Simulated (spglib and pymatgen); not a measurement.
**TiAlPt: one structure**

```cif
data_Al2Pt2Ti2
_chemical_formula_sum 'Ti2 Al2 Pt2'
_space_group_name_H-M_alt 'P63/mmc'
_space_group_IT_number 194
_space_group_name_Hall '-P 6c 2c'
_cell_length_a 4.41685
_cell_length_b 4.41685
_cell_length_c 5.40771
_cell_angle_alpha 90.000
_cell_angle_beta 90.000
_cell_angle_gamma 120.000
loop_
_atom_site_label
_atom_site_type_symbol
_atom_site_symmetry_multiplicity
_atom_site_Wyckoff_symbol
_atom_site_fract_x
_atom_site_fract_y
_atom_site_fract_z
_atom_site_occupancy
Ti1 Ti 2 a 0.00000 0.00000 0.00000 1
Al1 Al 2 c 0.33333 0.66667 0.25000 1
Pt1 Pt 2 d 0.66667 0.33333 0.25000 1
```

Which lines does a powder of this crystal give with Cu Kα radiation (λ = 1.54184 Å)?

Simulated powder pattern, Cu Kα, λ = 1.54184 Å (kinematic, ideal powder, no thermal factors, no anomalous dispersion; the 30 strongest lines at most, above 1 %, up to 2θ = 90°):

| 2θ (°) | I/Imax (%) | hkl |
|---|---|---|
| 23.25 | 15 | (1 0 -1 0) |
| 28.58 | 100 | (1 0 -1 1) |
| 33.13 | 17 | (0002) |
| 40.86 | 67 | (1 1 -2 0) |
| 40.87 | 46 | (1 0 -1 2) |
| 47.54 | 2.6 | (2 0 -2 0) |
| 50.62 | 22 | (2 0 -2 1) |
| 53.58 | 27 | (1 1 -2 2) |
| 56.43 | 16 | (1 0 -1 3) |
| 59.17 | 15 | (2 0 -2 2) |
| 64.45 | 2.3 | (2 1 -3 0) |
| 67.00 | 19 | (2 1 -3 1) |
| 69.53 | 4.6 | (0004) |
| 71.99 | 7.8 | (2 0 -2 3) |
| 74.40 | 11 | (3 0 -3 0) |
| 74.41 | 15 | (2 1 -3 2) |
| 74.43 | 1.6 | (1 0 -1 4) |
| 83.90 | 8.1 | (3 0 -3 2) |
| 83.92 | 17 | (1 1 -2 4) |
| 86.24 | 10 | (2 1 -3 3) |
| 88.56 | 7.5 | (2 2 -4 0) |
| 88.58 | 1.1 | (2 0 -2 4) |

The structure is the DFT-relaxed one (GGA, GGA+U or r2SCAN) of Materials Project entry mp-570713. Worked out with spglib and pymatgen to 0.01 Å.
